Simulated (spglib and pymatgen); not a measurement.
An unreduced description of a crystal follows.

```
CELL_PARAMETERS angstrom
      4.33459     1.02323     3.59161
     -7.22905    -6.10208     1.34854
      2.07897    -7.35421    -0.41387
ATOMIC_POSITIONS crystal
  Ca 0.92198 0.69971 0.93056
  Ca 0.56458 0.34231 0.64536
  Ca 0.11376 0.39149 0.28796
  Ca 0.42198 0.69971 0.59618
  Ca 0.73020 0.00793 0.97974
  Ca 0.27938 0.05711 0.28796
  P  0.28909 0.36637 0.95462
  P  0.72667 0.69971 0.28796
  P  0.88819 0.36637 0.95462
  P  0.11729 0.69971 0.28796
  P  0.95576 0.03304 0.62129
  P  0.55486 0.03304 0.62129
```

Question: What is the symmetry of this crystal? Give space group, standard cell and sites.

Answer: Hexagonal, point group -6m2, Pearson symbol hP12; the primitive cell holds 12 atoms. Sites, in one of the equivalent choices of origin:

Space group P-62m (No. 189); a = b = 7.654 Å, c = 5.721 Å, α = β = 90.00°, γ = 120.00°

```
atom  site  symmetry       x       y       z
----  ----  --------  ------  ------  ------
Ca      3g       m2m  0.3574  0.3574  0.5000
Ca      3f       m2m  0.0000  0.3082  0.0000
P       4h       3..  0.3333  0.6667  0.2004
P       2e       3.m  0.0000  0.0000  0.3047
```

Structure: Materials Project mp-1345, relaxed with DFT. Analysis: spglib and pymatgen, 0.01 Å.
